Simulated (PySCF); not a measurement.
Gas-phase reaction: 2 InH2Cl + Cl2 = 2 InCl2 + 4 H

Method: PySCF energies (xtb for GFN2) plus ideal-gas RRHO corrections (1 bar). † marks an energy on the PBE0/def2-TZVP geometry and frequencies; other levels use their own. MP2 and CCSD(T) freeze the core. Open shells (unrestricted): InCl2 (multiplicity 2), H (multiplicity 2); the rest are closed-shell singlets. GFN2 has no spin-polarisation term. In: scalar-relativistic def2 core potential, no spin-orbit coupling. InH2Cl, InCl2: computed as isolated molecules; such fragments, hydroxides, amides, oligomers or adducts are transient or little studied in the gas. MP2 isn't extrapolated to the basis-set limit. CCSD(T) isn't extrapolated to the basis-set limit.

CCSD(T)/def2-TZVPP† gives ΔH°(298 K) = 617 kJ.

Task: What do HF/def2-TZVP†, GFN2-xTB, MP2/def2-TZVPP† give?

Result: HF/def2-TZVP†: 336 kJ; GFN2-xTB: 721 kJ; MP2/def2-TZVPP†: 555 kJ. For scale, ΔH°(298 K) is 617 kJ at this level, 627 kJ at ωB97M-V/def2-TZVP†, and runs from 336 to 721 kJ over the 18 levels computed.
